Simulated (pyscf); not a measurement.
This saddle point was located with ωB97X-D3(BJ)/def2-SVP in PySCF.

```xyz
12

Si     1.2500     0.3397     0.4160
O     -0.1104    -0.3458    -0.2995
Si    -1.6722     0.0548    -0.5603
O     -2.7820    -0.1584     0.9444
H      2.3703    -0.5678     0.0358
H      1.1270     0.3427     1.8959
H      1.5312     1.6950    -0.1206
H     -2.2434    -1.2199    -1.1031
H     -2.0945     1.0829    -1.5340
H     -3.6889    -0.4885     0.8547
Cl    -1.3460     2.0527     0.9376
H     -2.6644     0.7307     1.4149
```

Surface: singlet, charge 0. Lowest wavenumbers (cm⁻¹): 178i, 60, 134, 161, 232.

Q: Name the species on either side of this saddle.

A: `[OH][SiH2][O][SiH3]` + `[ClH]` ⇌ `[SiH3][O][SiH2][Cl]` + `[OH2]`, a four-centre exchange read from left to right: O–Si, Cl–H broken and Cl–Si, H–O formed. At ωB97M-D3(BJ)/def2-TZVP it lies +17.4 kcal/mol from the left side and +16.4 kcal/mol from the right (each side as separated species at their lowest minima found). On the reactant side the descent ends in a complex (not fully relaxed), 6.1 kcal/mol under the separated species and 22.0 kcal/mol under the saddle at ωB97X-D3(BJ)/def2-TZVP. On the product side the descent ends in a complex (not fully relaxed), 4.1 kcal/mol under the separated species and 21.1 kcal/mol under the saddle at ωB97X-D3(BJ)/def2-TZVP. One saddle was located; it need not be the lowest between these sides.
